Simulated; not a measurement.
C2H6As, doublet, geometry from GFN2-xTB. Base run: PBE0/def2-SVP.

Geometry (Å):
```xyz
9

C      1.4317    -0.2666     0.8356
As     0.0155     0.1197    -0.4859
C     -1.4831    -0.1305     0.7762
H      1.3145    -1.2708     1.2421
H      2.4172    -0.1951     0.3811
H      1.3858     0.4382     1.6654
H     -1.4767    -1.1404     1.1852
H     -2.4383     0.0317     0.2821
H     -1.4055     0.5686     1.6084
```
Charge 0, spin multiplicity 2.
Orbitals are unrestricted.
All else is at the program's defaults.

Variants of this job, named by their change:

```json
[
 {"change": "base", "basis functions": "90", "E (Eh)": "-2314.96619"},
 {"change": "basis = x2c-SVPall; relativity = spin-free X2C", "basis functions": "90", "E (Eh)": "-2339.78534"},
 {"change": "basis = cc-pVTZ-DK; relativity = none", "basis functions": "187", "E (Eh)": "-2299.91371"},
 {"change": "basis = cc-pVDZ-DK; relativity = none", "basis functions": "85", "E (Eh)": "-2301.18084"},
 {"change": "basis = cc-pVTZ-DK; relativity = spin-free X2C; nucleus = Gaussian", "basis functions": "187", "E (Eh)": "-2340.25892"},
 {"change": "basis = cc-pVDZ-DK; relativity = spin-free X2C", "basis functions": "85", "E (Eh)": "-2340.14165"},
 {"change": "basis = cc-pVDZ-DK; relativity = spin-free X2C; nucleus = Gaussian", "basis functions": "85", "E (Eh)": "-2340.12817"},
 {"change": "basis = x2c-SVPall; relativity = none", "basis functions": "90", "E (Eh)": "-2304.79131"},
 {"change": "basis = x2c-SVPall; relativity = spin-free X2C; nucleus = Gaussian", "basis functions": "90", "E (Eh)": "-2339.77337"},
 {"change": "basis = cc-pVTZ-DK; relativity = spin-free X2C", "basis functions": "187", "E (Eh)": "-2340.27422"}
]
```

Total energies compare only within one method and basis.

The program warned in this series: the basis is contracted for relativity, which the run leaves out.

Basis sets contracted for a relativistic Hamiltonian are a mismatch without it, so the rows without relativity aren't non-relativistic limits. No row has spin-orbit coupling; sets with core potentials leave out the core electrons.
